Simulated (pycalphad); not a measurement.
Source of the numbers: pycalphad with the COST 507 light-alloy database (1999); pressure 1 atm. These are 1990s assessments: newer ones move some temperatures and phases. Diffusion is slow at the low end, where real alloys seldom reach equilibrium.

Molar enthalpy of Mg-7.49Zn-1.51Cu (at.%) in equilibrium (SER reference):

| T (K) | H (kJ/mol) | phases |
|---|---|---|
| 1050 | 28.71 | LIQUID |
| 1010 | 27.31 | LIQUID |
| 970 | 25.91 | LIQUID |
| 930 | 24.50 | LIQUID |
| 890 | 23.09 | LIQUID |
| 870 | 22.40 | LIQUID |
| 850 | 21.71 | LIQUID |
| 810 | 17.63 | LIQUID + HCP_A3 |
| 770 | 14.99 | HCP_A3 + LIQUID |
| 730 | 12.99 | HCP_A3 + LIQUID |
| 690 | 10.45 | HCP_A3 + LIQUID + LAVES_C15 |
| 650 | 7.87 | HCP_A3 + LAVES_C36 |
| 630 | 7.27 | HCP_A3 + LAVES_C36 |
| 610 | 6.68 | HCP_A3 + LAVES_C36 |
| 570 | 5.51 | HCP_A3 + LAVES_C36 |
| 530 | 4.36 | HCP_A3 + LAVES_C36 |
| 490 | 3.21 | HCP_A3 + LAVES_C36 + MGZN |
| 450 | 2.10 | HCP_A3 + LAVES_C36 + MGZN |
| 410 | 1.00 | HCP_A3 + LAVES_C36 + MGZN |
| 370 | -0.06 | HCP_A3 + LAVES_C36 + MGZN |

Cooling from 850 K to 650 K, across the freezing range, releases 13.8 kJ/mol, or 495 J/g. The slope is 34 J/(mol K) in the liquid and 30 J/(mol K) just below the solidus, where it includes any heat of precipitation. Liquidus 848 K, solidus 662 K. Changes were sought between steps of 20 K, so a narrower field can be missed.

Database names, with the compositions (at.%) that they take in these runs: LAVES_C15: Zn 44 Mg 34 Cu 23; LAVES_C36: Zn 51-54 Mg 33 Cu 13-16; MGZN: Mg 48 Zn 46 Cu 6. HCP_A3 is hcp.
